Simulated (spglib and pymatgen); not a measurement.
PrSnRh: hexagonal, a = 7.4705 Å, b = 7.4705 Å, c = 4.2021 Å, α = 90.00°, β = 90.00°, γ = 120.00°.

Problem. Give the spacings of the planes (323) and (010) and the angle between them.

Solution. d(323) = 1.019 Å, d(010) = 6.470 Å, angle between normals 56.6°; both lie in the zone [-1 0 1].

Problem. Compute d for (221) and (011) and their interplanar angle.

Solution. d(221) = 1.707 Å, d(011) = 3.524 Å, angle between normals 39.5°; both lie in the zone [1 -2 2].

Problem. Give the spacings of the planes (2 3 -2) and (0 2 -1) and the angle between them.

Solution. d(2 3 -2) = 1.212 Å, d(0 2 -1) = 2.563 Å, angle between normals 18.9°; both lie in the zone [124].

The structure is the DFT-relaxed one (GGA, GGA+U or r2SCAN) of Materials Project entry mp-12381. Analysis: spglib and pymatgen, 0.01 Å.
